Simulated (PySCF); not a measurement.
Gas-phase reaction: Zn(OH)2 + H2 ⇌ Zn + 2 H2O

Method: PySCF energies plus ideal-gas RRHO corrections (1 bar). † marks an energy on the PBE0/def2-TZVP geometry and frequencies. MP2 and CCSD(T) freeze the core. All species are closed-shell singlets. Zn: all electrons, no relativistic terms. No R ln 2 is added for the mirror-image form of Zn(OH)2. Zn(OH)2: computed as isolated molecules; such fragments, hydroxides, amides, oligomers or adducts are transient or little studied in the gas. MP2 isn't extrapolated to the basis-set limit; its ΔH°(298 K) is 57.6 kJ in def2-SVP and 61.6 kJ in def2-TZVPP. CCSD(T) isn't extrapolated to the basis-set limit; its ΔH°(298 K) is 25.1 kJ in def2-SVP and 37.5 kJ in def2-TZVPP. The harmonic model lacks anharmonicity and excited electronic states, which grow with temperature; levels with a mode under 35 cm⁻¹ are left out.

ΔH° and ΔS° at 298 K: BLYP/def2-TZVP† 29 kJ, 122 J/K; CCSD(T)/def2-TZVPP† 38 kJ, 122 J/K; HF/def2-TZVP† 6 kJ, 122 J/K; MP2/def2-SVP† 58 kJ, 122 J/K.

Task: With the heat capacities included, give log10 K (1 bar) at 600, 800, 1400, 2000, 2500 K from BLYP/def2-TZVP†, CCSD(T)/def2-TZVPP†, HF/def2-TZVP†, MP2/def2-SVP†.

Result: 
```
T (K)  BLYP/def2-TZVP†  CCSD(T)/def2-TZVPP†  HF/def2-TZVP†  MP2/def2-SVP†
-----  ---------------  -------------------  -------------  -------------
600                3.7                  3.0            5.7            1.2
800                4.2                  3.6            5.7            2.3
1400               4.6                  4.3            5.5            3.5
2000               4.7                  4.4            5.3            3.9
2500               4.7                  4.5            5.1            4.1
```
